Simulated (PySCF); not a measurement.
Gas-phase reaction: 2 H₂O + 4 BHF₂ → 2 BF₂OH + B₂H₆ + 2 F₂

Energies from PySCF, thermal terms from the rigid-rotor harmonic-oscillator model, ideal gas at 1 bar. † marks an energy on the PBE0/def2-TZVP geometry and frequencies; other levels use their own. 6-31G* has spherical d functions here. All species are closed-shell singlets. B3LYP is the form with VWN-RPA correlation. BF₂OH: computed as isolated molecules; such fragments, hydroxides, amides, oligomers or adducts are transient or little studied in the gas.

```tsv
level	ΔH°(298 K), kJ
B3LYP/6-31G*	___
HF/6-31G*	1364
HF/def2-TZVP†	1422
PBE/def2-SVP	___
PBE0/def2-QZVP†	___
ωB97M-V/def2-TZVP†	1248
ωB97X-V/def2-TZVP†	1234
```

Problem. Fill in the missing entries.

Solution. 
- B3LYP/6-31G*, ΔH°(298 K), kJ: 1196
- PBE/def2-SVP, ΔH°(298 K), kJ: 1151
- PBE0/def2-QZVP†, ΔH°(298 K), kJ: 1243
